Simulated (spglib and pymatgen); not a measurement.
```
CELL_PARAMETERS angstrom
      4.00783     0.00000     0.00000
      0.00000     4.00783     0.00000
      0.00000     0.00000     9.86775
ATOMIC_POSITIONS crystal
  K  0.50000 0.50000 0.50000
  Cu 0.50000 0.00000 0.16199
  Cu 0.50000 0.00000 0.83801
  Cu 0.00000 0.50000 0.16199
  Cu 0.00000 0.50000 0.83801
  Se 0.00000 0.00000 0.30192
  Se 0.00000 0.00000 0.69808
  Se 0.50000 0.50000 0.00000
```

Give the reciprocal lattice vectors (with 2π) and the volume of the Brillouin zone.

rows in 1/Å:
```
1.5677  0.0000  0.0000
0.0000  1.5677  0.0000
0.0000  0.0000  0.6367
```

Zone volume 1.565 Å⁻³.

How many irreducible k-points remain of a Γ-centred 6×6×3 mesh, with time reversal?

20 of 108.

Structure: Materials Project mp-10092, relaxed with DFT. (spglib and pymatgen; tolerance 0.01 Å.)
